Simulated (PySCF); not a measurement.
Gas-phase reaction: SnHF₃ + 3 HF → SnH₄ + 6 F

Energies from PySCF, thermal terms from the rigid-rotor harmonic-oscillator model, ideal gas at 1 bar. † marks an energy on the PBE0/def2-TZVP geometry and frequencies. MP2 and CCSD(T) freeze the core. Open shells (unrestricted): F (multiplicity 2, electronic degeneracy 6); the rest are closed-shell singlets. Spin-orbit splitting is ignored; it lowers the true energy and changes the entropy of F. Sn: scalar-relativistic def2 core potential, no spin-orbit coupling. SnHF₃: computed as isolated molecules; such fragments, hydroxides, amides, oligomers or adducts are transient or little studied in the gas. MP2 isn't extrapolated to the basis-set limit; its ΔH°(298 K) is 2155.0 kJ in def2-SVP and 2328.7 kJ in def2-TZVPP. CCSD(T) isn't extrapolated to the basis-set limit; its ΔH°(298 K) is 1986.3 kJ in def2-SVP and 2149.5 kJ in def2-TZVPP. The harmonic model lacks anharmonicity and excited electronic states, which grow with temperature; levels with a mode under 35 cm⁻¹ are left out.

ΔH° and ΔS° at 298 K: BLYP/def2-TZVP† 2221 kJ, 358 J/K; CCSD(T)/def2-SVP† 1986 kJ, 358 J/K; CCSD(T)/def2-TZVPP† 2149 kJ, 358 J/K; MP2/def2-SVP† 2155 kJ, 358 J/K; PBE0/def2-SVP† 2049 kJ, 358 J/K.

Q: With the heat capacities included, give log10 K (1 bar) at 500, 600, 800, 1800, 2000 K from BLYP/def2-TZVP†, CCSD(T)/def2-SVP†, CCSD(T)/def2-TZVPP†, MP2/def2-SVP†, PBE0/def2-SVP†.

A: 
| T (K) | BLYP/def2-TZVP† | CCSD(T)/def2-SVP† | CCSD(T)/def2-TZVPP† | MP2/def2-SVP† | PBE0/def2-SVP† |
|---|---|---|---|---|---|
| 500 | -213.3 | -188.7 | -205.8 | -206.4 | -195.3 |
| 600 | -174.6 | -154.1 | -168.3 | -168.8 | -159.6 |
| 800 | -126.1 | -110.8 | -121.4 | -121.8 | -114.9 |
| 1800 | -45.0 | -38.1 | -42.9 | -43.0 | -40.0 |
| 2000 | -38.4 | -32.3 | -36.5 | -36.7 | -33.9 |
